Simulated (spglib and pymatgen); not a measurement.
K2TeOF4: one structure

This cell was written in a non-standard basis with a shifted origin.

```xyz
16
Lattice="6.4377 0.0000 6.7210 3.2189 7.1475 0.0000 -3.2189 -7.1475 6.7210" Properties=species:S:1:pos:R:3 pbc="T T T"
F      4.4542    -1.7054    11.0596
F      1.2353     2.2312     3.9006
F      4.2648     2.2312     3.9006
F      1.2353     2.2312     0.9780
F      1.0459    -1.7054     7.2611
F      4.4542    -1.7054     7.2611
F      4.2648     2.2312     7.6991
F      1.0459    -1.7054     4.3386
K      5.9689     0.2562     9.1603
K      5.9689     2.7925     5.7998
K      2.7501    -2.2668     9.1603
K      2.7501     0.2696     5.7998
O     -0.4688    -6.7011     9.1603
O      5.9689     0.0793    12.5209
Te     2.7501     2.2639     2.4393
Te    -0.4688    -1.7381     5.7998
```

Problem. Determine the space group and list the independent atoms.

Solution. Orthorhombic, point group mmm, Pearson symbol oS32; the primitive cell holds 16 atoms. Sites, in one of the equivalent choices of origin:

Space group Cmcm (No. 63); a = 6.4377 Å, b = 14.2951 Å, c = 6.7210 Å, α = β = γ = 90.00°

```tsv
atom	site	symmetry	x	y	z
K	4c	m2m	0.0000	0.5730	0.2500
K	4c	m2m	0.0000	0.2495	0.2500
Te	4c	m2m	0.0000	0.1100	0.7500
O	4c	m2m	0.0000	0.2372	0.7500
F	16h	1	0.2647	0.3877	0.0326
```

Coordinates from mp-11014 of the Materials Project (computed, not measured). Worked out with spglib and pymatgen to 0.01 Å.
